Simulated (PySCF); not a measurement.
Gas-phase reaction: 2 LiCl + Br2 → Li2Br2 + Cl2

Energies from PySCF (xtb for GFN2), thermal terms from the rigid-rotor harmonic-oscillator model, ideal gas at 1 bar. † marks an energy on the PBE0/def2-TZVP geometry and frequencies; other levels use their own. CCSD(T) freezes the core. 6-31G* has spherical d functions here. All species are closed-shell singlets. B3LYP is the form with VWN-RPA correlation. For Li the outer core is correlated in a valence basis, which is rough. Br: all electrons, no relativistic terms. CCSD(T) isn't extrapolated to the basis-set limit.

| level | ΔH°(298 K), kJ |
|---|---|
| B3LYP/6-31G* | … |
| B3LYP/def2-TZVP† | … |
| BLYP/def2-TZVP† | … |
| CCSD(T)/def2-SVP† | -169 |
| GFN2-xTB | -129 |
| HF/def2-TZVP† | -142 |
| PBE/def2-SVP | -144 |
| PBE/def2-TZVP† | -142 |
| PBE0/def2-QZVP† | -142 |
| PBE0/def2-SVP† | -146 |
| PBE0/def2-TZVP | … |

Complete the blanks.


- B3LYP/6-31G*, ΔH°(298 K), kJ: -128
- B3LYP/def2-TZVP†, ΔH°(298 K), kJ: -134
- BLYP/def2-TZVP†, ΔH°(298 K), kJ: -125
- PBE0/def2-TZVP, ΔH°(298 K), kJ: -148
